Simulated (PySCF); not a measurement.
Gas-phase reaction: CH3SiH2 + C3H6 (cyclic) ⇌ (CH3)2Si + C2H5

Energies from PySCF, thermal terms from the rigid-rotor harmonic-oscillator model, ideal gas at 1 bar. † marks an energy on the PBE0/def2-TZVP geometry and frequencies; other levels use their own. MP2 freezes the core. 6-31G* has spherical d functions here. Open shells (unrestricted): CH3SiH2 (multiplicity 2), C2H5 (multiplicity 2); the rest are closed-shell singlets. B3LYP is the form with VWN-RPA correlation. CH3SiH2, (CH3)2Si: computed as isolated molecules; such fragments, hydroxides, amides, oligomers or adducts are transient or little studied in the gas. MP2 isn't extrapolated to the basis-set limit.

B3LYP/def2-TZVP† gives ΔH°(298 K) = 64 kJ.

Q: What do r2SCAN/def2-TZVP†, MP2/def2-SVP†, HF/6-31G* give?

A: r2SCAN/def2-TZVP†: 79 kJ; MP2/def2-SVP†: 104 kJ; HF/6-31G*: 51 kJ. For scale, ΔH°(298 K) is 64 kJ at this level, 65 kJ at ωB97M-V/def2-TZVP†, and runs from 51 to 168 kJ over the 20 levels computed.
